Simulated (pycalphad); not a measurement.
## Freezing of Sn-Al alloys with rising Al

CALPHAD calculation (pycalphad, COST 507 light-alloy database (1999)), 1 atm. The database dates from 1999; later assessments differ in places, in temperatures and in the compounds included. Phase fractions are per mole of atoms.

Scheil-Gulliver runs (no diffusion in the solid, steps of 2 K) beside full equilibrium.

```tsv
alloy	liquidus (K)	Scheil, half solid (K)	Scheil, 80 % solid (K)	Scheil, invariant end (K)	liquid left at that end	equilibrium solidus (K)
Sn-0.5747Al (wt.%)	521	at the invariant end	at the invariant end	502	0.99	502
Sn-1.17Al (wt.%)	583	at the invariant end	at the invariant end	502	0.97	502
Sn-1.792Al (wt.%)	624	at the invariant end	at the invariant end	502	0.94	502
```
